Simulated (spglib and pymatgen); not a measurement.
**Sm$_{2}$Sc$_{3}$Si$_{4}$: a form to analyse**

Sm$_{2}$Sc$_{3}$Si$_{4}$: orthorhombic, a = 7.1675 Å, b = 14.1237 Å, c = 7.4811 Å, α = 90.00°, β = 90.00°, γ = 90.00°.

Task: Compute d for (113) and (-1 2 1) and their interplanar angle.

Result: d(113) = 2.323 Å, d(-1 2 1) = 4.174 Å, angle between normals 64.6°; both lie in the zone [-5 -4 3].

Task: Give the spacings of the planes (-1 3 2) and (1 -1 2) and the angle between them.

Result: d(-1 3 2) = 2.711 Å, d(1 -1 2) = 3.228 Å, angle between normals 71.1°; both lie in the zone [4 2 -1].

Task: Give the spacings of the planes (-1 3 3) and (012) and the angle between them.

Result: d(-1 3 3) = 2.106 Å, d(012) = 3.616 Å, angle between normals 21.4°; both lie in the zone [3 2 -1].

Structure: Materials Project mp-1208915, relaxed with DFT. By spglib and pymatgen, symprec 0.01 Å.
